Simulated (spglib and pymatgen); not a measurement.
An unreduced description of a crystal follows.

```yaml
crystal:
  lattice:
    - [-7.80347, -13.51600, 0.00000]
    - [0.00000, 0.00000, 10.88965]
    - [-7.80347, -4.50533, -3.62988]
  atoms:
    - { symbol: Fe, position: [0.14620, 0.38093, 0.81499] }
    - { symbol: I, position: [0.53901, 0.06086, 0.87543] }
    - { symbol: I, position: [0.99226, 0.30819, 0.57612] }
    - { symbol: I, position: [0.30014, 0.45367, 0.05386] }
    - { symbol: I, position: [0.22411, 0.91433, 0.43036] }
    - { symbol: I, position: [0.69295, 0.15425, 0.11430] }
    - { symbol: I, position: [0.91739, 0.76962, 0.96589] }
    - { symbol: I, position: [0.83948, 0.22105, 0.35052] }
    - { symbol: I, position: [0.59945, 0.60761, 0.51568] }
    - { symbol: I, position: [0.37501, 0.99224, 0.66409] }
    - { symbol: I, position: [0.75339, 0.70100, 0.75455] }
    - { symbol: I, position: [0.45292, 0.54081, 0.27946] }
    - { symbol: I, position: [0.06829, 0.84753, 0.19962] }
    - { symbol: Tb, position: [0.21537, 0.40464, 0.47896] }
    - { symbol: Tb, position: [0.41306, 0.09036, 0.35044] }
    - { symbol: Tb, position: [0.34389, 0.47381, 0.68647] }
    - { symbol: Tb, position: [0.07703, 0.35722, 0.15102] }
    - { symbol: Tb, position: [0.14620, 0.88093, 0.81499] }
    - { symbol: Tb, position: [0.87934, 0.67150, 0.27954] }
    - { symbol: Tb, position: [0.94851, 0.28805, 0.94351] }
```

Question: Determine the space group and list the independent atoms.

Answer: Trigonal, point group -3, Pearson symbol hR20; the primitive cell holds 20 atoms. Sites, in one of the equivalent choices of origin:

Space group R-3, hexagonal axes (No. 148); a = 15.607 Å, b = 15.607 Å, c = 10.890 Å, α = 90.00°, β = 90.00°, γ = 120.00°

```csv
atom,site,symmetry,x,y,z
Tb,3b,-3.,0.0000,0.0000,0.5000
Tb,18f,1,0.1548,0.0428,0.1357
Fe,3a,-3.,0.0000,0.0000,0.0000
I,18f,1,0.1282,0.1785,0.3384
I,18f,1,0.3132,0.2336,0.0069
```

Structure: Materials Project mp-1105605, relaxed with DFT. (spglib and pymatgen; tolerance 0.01 Å.)
